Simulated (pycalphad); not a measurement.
All values are pycalphad results on the COST 507 light-alloy database (1999) (1 atm), not direct measurements. The data set is of 1999 and partly superseded. Kinetics are ignored, which matters at the lower temperatures.

Molar enthalpy of Zn-0.99Cu (at.%) in equilibrium (SER reference):

```tsv
T (°C)	H (kJ/mol)	phases
577	22.73	liquid
537	21.48	liquid
497	20.22	liquid
457	18.97	liquid
437	18.34	liquid
417	10.57	hcp (Zn)
397	9.98	hcp (Zn)
377	9.40	hcp (Zn)
337	8.24	hcp (Zn)
297	7.11	hcp (Zn)
257	5.98	hcp (Zn) + hcp
217	4.86	hcp (Zn) + hcp
177	3.75	hcp (Zn) + hcp
137	2.66	hcp (Zn) + hcp
97	1.60	hcp (Zn) + hcp
57	0.55	hcp (Zn) + hcp
```

Cooling from 437 °C to 417 °C, across the freezing range, releases 7.8 kJ/mol, or 119 J/g. The slope is 31 J/(mol K) in the liquid and 30 J/(mol K) just below the solidus, where it includes any heat of precipitation. Liquidus 421 °C, solidus 421 °C. Changes were sought between steps of 20 K, so a narrower field can be missed.

In Cu-Zn the hcp model also describes the ε phase near CuZn₄.
